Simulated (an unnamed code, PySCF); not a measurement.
SnHF2Br, SMILES [SnH]([F])([Br])[F]. Atoms are numbered in the order given.

```xyz
5

Sn    -0.7305    -0.2323     0.0000
F     -1.4090     0.7500     1.5172
F     -1.4090     0.7500    -1.5172
Br     1.7334    -0.0127     0.0000
H     -1.3528    -1.8180     0.0000
```

Coordinates come from a B3LYP-D3(BJ)/def2-SVP optimisation. The structure was generated by enumeration; whether it is a known compound was not checked. The def2 effective core potentials stand for the cores of Sn; spin–orbit coupling is left out.

Two levels are set side by side: PBE-D3(BJ)/def2-SVP (unnamed code) and B3LYP-D3(BJ)/def2-SVP (unnamed code). Each level has its own optimised geometry; the coordinates shown are those of the second. Frequencies come from the Hessian of PySCF at each geometry. Differences are taken from unrounded values.

```json
[
 {"quantity": "mean bond length (Å)", "B3LYP-D3(BJ)": "2.010"},
 {"quantity": "bond Sn1–F2 (Å)", "B3LYP-D3(BJ)": "1.931"},
 {"quantity": "bond Sn1–F3 (Å)", "B3LYP-D3(BJ)": "1.931"},
 {"quantity": "bond Sn1–Br4 (Å)", "B3LYP-D3(BJ)": "2.474"},
 {"quantity": "bond Sn1–H5 (Å)", "B3LYP-D3(BJ)": "1.703"},
 {"quantity": "highest harmonic wavenumber (cm⁻¹)", "B3LYP-D3(BJ)": "1959"},
 {"quantity": "mean harmonic wavenumber (cm⁻¹)", "B3LYP-D3(BJ)": "561"},
 {"quantity": "zero-point energy (kcal/mol)", "B3LYP-D3(BJ)": "7.22"}
]
```

Question: What does PBE-D3(BJ) give, and how far is it from B3LYP-D3(BJ)? (Estimate from the structure and the level; the computed values follow.)

Answer: 
```tsv
quantity	PBE-D3(BJ)	PBE-D3(BJ) minus B3LYP-D3(BJ)
mean bond length (Å)	2.022	0.012
bond Sn1–F2 (Å)	1.945	0.014
bond Sn1–F3 (Å)	1.945	0.014
bond Sn1–Br4 (Å)	2.480	0.007
bond Sn1–H5 (Å)	1.717	0.014
highest harmonic wavenumber (cm⁻¹)	1891	-68
mean harmonic wavenumber (cm⁻¹)	540	-21
zero-point energy (kcal/mol)	6.95	-0.27
```

Exact exchange shortens and stiffens bonds; PBE has none. Differences between two approximate levels are no errors against the true value.
